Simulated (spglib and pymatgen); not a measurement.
PtC2(ClO)2 in P2₁/c

Space group P2₁/c (No. 14); a = 7.2682 Å, b = 12.9882 Å, c = 6.7445 Å, α = γ = 90.00°, β = 104.99°

| atom | site | symmetry | x | y | z |
|---|---|---|---|---|---|
| Pt | 4e | 1 | 0.1092 | 0.7703 | 0.2200 |
| C | 4e | 1 | 0.7052 | 0.3770 | 0.2286 |
| C | 4e | 1 | 0.1059 | 0.3596 | 0.3377 |
| Cl | 4e | 1 | 0.1053 | 0.1329 | 0.3394 |
| Cl | 4e | 1 | 0.6359 | 0.1564 | 0.2146 |
| O | 4e | 1 | 0.5905 | 0.4397 | 0.1979 |
| O | 4e | 1 | 0.2369 | 0.4123 | 0.3741 |

**Question.** Describe the stacking of atomic layers parallel to (100) and the surface mesh of an ideal cut.

**Answer.** Surface mesh 6.744 Å × 12.988 Å, angle 90.0°, area 87.60 Å². The stacking repeats (up to a lateral shift) every 7.021 Å. Layers (atoms within 0.1 Å grouped), per mesh:

| layer | height (Å) | atoms | gap to next (Å) |
|---|---|---|---|
| 1 | 0.01 | Cl2 C2 Pt2 | 0.91 |
| 2 | 0.92 | O2 | 0.41 |
| 3 | 1.33 | C2 | 0.49 |
| 4 | 1.82 | Cl2 | 0.32 |
| 5 | 2.14 | O2 | 1.27 |
| 6 | 3.41 | O2 | 0.32 |
| 7 | 3.72 | Cl2 | 0.49 |
| 8 | 4.21 | C2 | 0.41 |
| 9 | 4.62 | O2 | 0.91 |
| 10 | 5.53 | Pt2 C2 Cl2 | 1.50 |

The structure is the DFT-relaxed one (GGA, GGA+U or r2SCAN) of Materials Project entry mp-618423. Analysis: spglib and pymatgen, 0.01 Å.
